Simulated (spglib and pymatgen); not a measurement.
## ErAlPd in P-62m

Space group P-62m (No. 189); a = 7.067 Å, b = 7.067 Å, c = 4.019 Å, α = 90.00°, β = 90.00°, γ = 120.00°

| atom | site | symmetry | x | y | z |
|---|---|---|---|---|---|
| Er | 3g | m2m | 0.5836 | 0.5836 | 0.5000 |
| Al | 3f | m2m | 0.2370 | 0.2370 | 0.0000 |
| Pd | 2c | -6.. | 0.3333 | 0.6667 | 0.0000 |
| Pd | 1b | -62m | 0.0000 | 0.0000 | 0.5000 |

Question: Expand the sites to the full conventional cell.

Answer: 9 atoms, in fractional coordinates:

```
atom       x       y       z
----  ------  ------  ------
Er    0.0000  0.4164  0.5000
Er    0.4164  0.0000  0.5000
Er    0.5836  0.5836  0.5000
Al    0.0000  0.7630  0.0000
Al    0.2370  0.2370  0.0000
Al    0.7630  0.0000  0.0000
Pd    0.3333  0.6667  0.0000
Pd    0.6667  0.3333  0.0000
Pd    0.0000  0.0000  0.5000
```

The structure is the DFT-relaxed one (GGA, GGA+U or r2SCAN) of Materials Project entry mp-1078545. (spglib and pymatgen; tolerance 0.01 Å.)
